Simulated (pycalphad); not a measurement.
Source of the numbers: pycalphad with the COST 507 light-alloy database (1999); pressure 1 atm. These are 1990s assessments: newer ones move some temperatures and phases. Phase fractions are per mole of atoms. Diffusion is slow at the low end, where real alloys seldom reach equilibrium.

Problem. Give the equilibrium state of Al-77.5Ti (wt.%) at 477 °C.

Solution. ALM_D019, fraction 0.992, with 77.6 Ti wt.%; ALTI, fraction 0.008, with 64.2 Ti wt.%.

Problem. Give the equilibrium state of Al-77.5Ti (wt.%) at 1677 °C.

Solution. LIQUID, fraction 0.832, with 77.1 Ti wt.%; BCC_A2, fraction 0.168, with 79.3 Ti wt.%.

Database names, with the compositions (at.%) that they take in these runs: ALM_D019: Ti 66-68 Al 32-34; ALTI: Al 50 Ti 50. BCC_A2 is bcc.
